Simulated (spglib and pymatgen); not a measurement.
The cell below is in an arbitrary setting: basis, origin, orientation and order of atoms are not standard.

```
CELL_PARAMETERS angstrom
     -5.34449     2.38682     2.89437
      1.03315     0.41083     5.10433
      4.51051     1.14739    -4.58002
ATOMIC_POSITIONS crystal
  Li 0.37893 0.54415 0.27994
  Li 0.06791 0.56276 0.60957
  Li 0.75689 0.58137 0.93920
  Li 0.35489 0.98068 0.74051
  Li 0.78093 0.14484 0.47863
  O  0.21299 0.52658 0.42831
  O  0.56791 0.06276 0.60957
  O  0.91041 0.06606 0.27037
  O  0.92283 0.59894 0.79083
  O  0.22541 0.05946 0.94877
  Sb 0.06791 0.06276 0.10957
```

Task: Find the space group, the conventional cell and the occupied Wyckoff positions.

Result: Monoclinic, point group 2/m, Pearson symbol mS22; the primitive cell holds 11 atoms. Sites, in one of the equivalent choices of origin:

Space group C2/m (No. 12); a = 9.651 Å, b = 4.003 Å, c = 5.782 Å, α = γ = 90.00°, β = 108.91°

```json
[
 {"atom": "Li", "site": "4i", "symmetry": "m", "x": "0.2870", "y": "0.0000", "z": "0.6560"},
 {"atom": "Li", "site": "2c", "symmetry": "2/m", "x": "0.5000", "y": "0.5000", "z": "0.5000"},
 {"atom": "Li", "site": "4i", "symmetry": "m", "x": "0.3110", "y": "0.0000", "z": "0.1407"},
 {"atom": "Sb", "site": "2a", "symmetry": "2/m", "x": "0.0000", "y": "0.0000", "z": "0.0000"},
 {"atom": "O", "site": "4i", "symmetry": "m", "x": "0.1451", "y": "0.0000", "z": "0.8263"},
 {"atom": "O", "site": "2b", "symmetry": "2/m", "x": "0.0000", "y": "0.5000", "z": "0.0000"},
 {"atom": "O", "site": "4i", "symmetry": "m", "x": "0.1575", "y": "0.0000", "z": "0.3183"}
]
```

Structure: Materials Project mp-29364, relaxed with DFT. Analysis: spglib and pymatgen, 0.01 Å.
